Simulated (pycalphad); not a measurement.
Source of the numbers: pycalphad with the COST 507 light-alloy database (1999); pressure 1 atm. These are 1990s assessments: newer ones move some temperatures and phases. Amounts are mole fractions of atoms.

Give the equilibrium state of Al-4.653Cu (wt.%) at 550 K.

FCC_A1, fraction 0.943, with 0.35 Cu wt.%; ALCU_THETA, fraction 0.057, with 53.9 Cu wt.%.

Give the equilibrium state of Al-4.653Cu (wt.%) at 900 K.

FCC_A1, fraction 0.708, with 1.3 Cu wt.%; LIQUID, fraction 0.292, with 12.3 Cu wt.%.

Database names, with the compositions (at.%) that they take in these runs: ALCU_THETA: Al 67 Cu 32. FCC_A1 is fcc.
